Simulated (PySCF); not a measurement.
Metal–ligand bonds in Zn(NH2)1–Y. Isolated molecules, 0 K electronic values unless said otherwise. One relaxed conformer stands for each flexible species; it need not be the lowest. Multiplicities are imposed; where one is given, others were not computed. Strings in code marks are SMILES.

Computed with B3LYP-D3(BJ)/def2-TZVP // TPSS-D3(BJ)/def2-SVP in PySCF 2.14.0. B3LYP has the VWN-RPA correlation part, as in Gaussian. 

A: Y = OH ([Zn(NH2)(OH)])
B: Y = F ([Zn(NH2)(F)])
C: Y = CH3 ([Zn(NH2)(CH3)])

Q: Pick the species with the lowest mean distance from the central atom to its bonded neighbours.

A: B (1.785 Å); next is A (1.805 Å).
